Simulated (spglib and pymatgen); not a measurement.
Ca₄Al₆WO₁₆: a form to analyse

```cif
data_Al12Ca8O32W2
_chemical_formula_sum 'Ca8 Al12 W2 O32'
_space_group_name_H-M_alt 'I-43m'
_space_group_IT_number 217
_space_group_name_Hall 'I -4 2 3'
_cell_length_a 9.46021
_cell_length_b 9.46021
_cell_length_c 9.46021
_cell_angle_alpha 90.000
_cell_angle_beta 90.000
_cell_angle_gamma 90.000
loop_
_atom_site_label
_atom_site_type_symbol
_atom_site_symmetry_multiplicity
_atom_site_Wyckoff_symbol
_atom_site_fract_x
_atom_site_fract_y
_atom_site_fract_z
_atom_site_occupancy
Ca1 Ca 8 c 0.25100 0.25100 0.25100 1
Al1 Al 12 d 0.00000 0.25000 0.50000 1
W1 W 2 a 0.00000 0.00000 0.00000 1
O1 O 24 g 0.15344 0.15344 0.45630 1
O2 O 8 c 0.38956 0.38956 0.38956 1
```

Task: Which lines does a powder of this crystal give with Cu Kα radiation (λ = 1.54184 Å)?

Result: Simulated powder pattern, Cu Kα, λ = 1.54184 Å (kinematic, ideal powder, no thermal factors, no anomalous dispersion; the 30 strongest lines at most, above 1 %, up to 2θ = 90°):

```json
[
 {"2θ (°)": "13.24", "d (Å)": "6.689", "I/Imax (%)": "23", "hkl": "(110)"},
 {"2θ (°)": "18.76", "d (Å)": "4.730", "I/Imax (%)": "3.4", "hkl": "(200)"},
 {"2θ (°)": "23.03", "d (Å)": "3.862", "I/Imax (%)": "100", "hkl": "(211)"},
 {"2θ (°)": "26.65", "d (Å)": "3.345", "I/Imax (%)": "29", "hkl": "(220)"},
 {"2θ (°)": "29.87", "d (Å)": "2.992", "I/Imax (%)": "6.2", "hkl": "(310)"},
 {"2θ (°)": "32.79", "d (Å)": "2.731", "I/Imax (%)": "6.5", "hkl": "(222)"},
 {"2θ (°)": "35.51", "d (Å)": "2.528", "I/Imax (%)": "27", "hkl": "(321)"},
 {"2θ (°)": "38.05", "d (Å)": "2.365", "I/Imax (%)": "12", "hkl": "(400)"},
 {"2θ (°)": "40.45", "d (Å)": "2.230", "I/Imax (%)": "19", "hkl": "(330)+(411)"},
 {"2θ (°)": "44.94", "d (Å)": "2.017", "I/Imax (%)": "14", "hkl": "(332)"},
 {"2θ (°)": "47.06", "d (Å)": "1.931", "I/Imax (%)": "18", "hkl": "(422)"},
 {"2θ (°)": "49.10", "d (Å)": "1.855", "I/Imax (%)": "5.8", "hkl": "(431)+(510)"},
 {"2θ (°)": "53.02", "d (Å)": "1.727", "I/Imax (%)": "15", "hkl": "(521)"},
 {"2θ (°)": "54.90", "d (Å)": "1.672", "I/Imax (%)": "16", "hkl": "(440)"},
 {"2θ (°)": "56.74", "d (Å)": "1.622", "I/Imax (%)": "3.4", "hkl": "(530)+(433)"},
 {"2θ (°)": "58.54", "d (Å)": "1.577", "I/Imax (%)": "2.2", "hkl": "(442)+(600)"},
 {"2θ (°)": "60.31", "d (Å)": "1.535", "I/Imax (%)": "12", "hkl": "(532)+(611)"},
 {"2θ (°)": "62.05", "d (Å)": "1.496", "I/Imax (%)": "7.2", "hkl": "(620)"},
 {"2θ (°)": "63.76", "d (Å)": "1.460", "I/Imax (%)": "4.6", "hkl": "(541)"},
 {"2θ (°)": "67.10", "d (Å)": "1.395", "I/Imax (%)": "9.1", "hkl": "(631)"},
 {"2θ (°)": "68.75", "d (Å)": "1.365", "I/Imax (%)": "4.6", "hkl": "(444)"},
 {"2θ (°)": "70.37", "d (Å)": "1.338", "I/Imax (%)": "3.1", "hkl": "(543)+(710)"},
 {"2θ (°)": "73.57", "d (Å)": "1.287", "I/Imax (%)": "14", "hkl": "(721)+(633)"},
 {"2θ (°)": "75.15", "d (Å)": "1.264", "I/Imax (%)": "5.9", "hkl": "(642)"},
 {"2θ (°)": "79.83", "d (Å)": "1.201", "I/Imax (%)": "8.5", "hkl": "(651)+(732)"},
 {"2θ (°)": "81.37", "d (Å)": "1.183", "I/Imax (%)": "2.3", "hkl": "(800)"},
 {"2θ (°)": "82.91", "d (Å)": "1.164", "I/Imax (%)": "3.0", "hkl": "(741)+(811)"},
 {"2θ (°)": "85.97", "d (Å)": "1.131", "I/Imax (%)": "3.5", "hkl": "(653)"},
 {"2θ (°)": "87.49", "d (Å)": "1.115", "I/Imax (%)": "4.0", "hkl": "(822)+(660)"},
 {"2θ (°)": "89.02", "d (Å)": "1.100", "I/Imax (%)": "3.2", "hkl": "(743)+(831)"}
]
```

Structure: Materials Project mp-19145, relaxed with DFT. (spglib and pymatgen; tolerance 0.01 Å.)
